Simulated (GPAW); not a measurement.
Short convergence ladders for NiAl (P4mm, 2 atoms in the cell)

```
NiAl
1.0
    2.88133     0.00000     0.00000
    0.00000     2.88133     0.00000
    0.00000     0.00000     2.88133
Al Ni
1 1
Direct
  0.50000   0.50000   0.51735
  0.00000   0.00000   0.00000
```

Base method: LDA (Perdew-Wang 92), GPAW PAW datasets LDA (gpaw-data 1.0.1) (plane waves; GPAW).

Base settings: mode = pw; ecut = 850 eV; xc = LDA; kpts = 5 5 5; mesh shift (steps) = 0 0 0; occupations.name = fermi-dirac; occupations.width = 0.1 eV; nbands = -10; convergence.density = 1e-05 e/electron; symmetry.symmorphic = false.

The count of work is k-points × plane waves × bands × iterations; it is no time. Core times come from one kind of shared machine, to one figure; runs under 30 s give none.

**The k-point mesh at a smearing width of 0.02 eV**

In this ladder: occupations.width = 0.02 eV.

```tsv
kpts	free energy less the last step's (meV/atom)	pressure (GPa)	largest difference of a force vector from the last step's (eV/Å)	count of work / last	core time / last (rough)
4 4 4	-18.36	-8.46	0.008	0.024	–
5 5 5	21.38	-6.70	0.003	0.022	–
6 6 6	14.93	-7.35	0.003	0.051	–
7 7 7	-6.00	-7.58	0.000	0.042	–
9 9 9	1.91	-7.72	0.002	0.084	–
12 12 12	1.07	-7.56	0.002	0.25	0.3
18 18 18	-0.08	-7.57	0.000	0.59	0.7
22 22 22	0.00	-7.57	0.000	1.0	1
```

Coarsest kpts that holds the free energy within 5 meV/atom of the last step, with all finer ones: 9 9 9, at 0.084 of the last step's count of work; the step before is off by 6.0 meV/atom.

Coarsest kpts that holds the pressure within 0.2 GPa of the last step, with all finer ones: 7 7 7, at 0.042 of the last step's count of work; the step before is off by 0.22 GPa.

Coarsest kpts that holds the forces within 0.005 eV/Å of the last step, with all finer ones: 5 5 5, at 0.022 of the last step's count of work; the step before is off by 0.008 eV/Å.

**The width of Gaussian smearing**

In this ladder: kpts = 8 8 8; occupations.name = methfessel-paxton; occupations.order = 0.

Narrow widths need finer meshes than wide ones, so the last steps can hold mesh noise.

| occupations.width | free energy less the last step's (meV/atom) | energy extrapolated to zero width less the last step's (meV/atom) |
|---|---|---|
| 1 eV | -104.24 | -7.07 |
| 0.5 eV | -28.90 | -3.83 |
| 0.3 eV | -11.01 | -1.62 |
| 0.2 eV | -4.51 | -0.41 |
| 0.1 eV | 0.00 | 0.00 |

Widest occupations.width that holds the energy extrapolated to zero width within 2 meV/atom of the last step, with all finer ones: 0.3 eV; the step before is off by 3.8 meV/atom.

Widest occupations.width that holds the free energy within 5 meV/atom: not settled: the last two steps still differ by 4.5 meV/atom, over half the tolerance, so the ladder does not show it.

The extrapolation to zero width removes most of the smearing's effect on the energy.

**The setting conv density**

Moved along: convergence.energy, convergence.eigenstates.

The mesh stays at the base's, so the ladder's end is converged at best in this setting alone.

| convergence.density | pressure (GPa) | largest difference of a force vector from the last step's (eV/Å) |
|---|---|---|
| 0.01 e/electron | -7.21 | 0.082 |
| 0.001 e/electron | -7.04 | 0.067 |
| 0.0001 e/electron | -6.90 | 0.004 |
| 1e-05 e/electron | -6.92 | 0.000 |
| 1e-06 e/electron | -6.92 | 0.000 |
| 1e-07 e/electron | -6.92 | 0.000 |

Coarsest convergence.density that holds the forces within 0.02 eV/Å of the last step, with all finer ones: 0.0001 e/electron; the step before is off by 0.067 eV/Å.

Coarsest convergence.density that holds the pressure within 0.1 GPa of the last step, with all finer ones: 0.0001 e/electron; the step before is off by 0.12 GPa.

On the base run: the starting cell has typed, rounded lattice constants, without a prior relaxation at this level. Its lattice was rescaled by up to half a per cent. One atom was moved a little off its site on purpose. Spin polarisation is off. In the base run, with a pressure of about -7 GPa the cell is away from its equilibrium volume at this level. Without a gap this mesh is coarse (it stands for a supercell whose shortest vector is 14 Å).
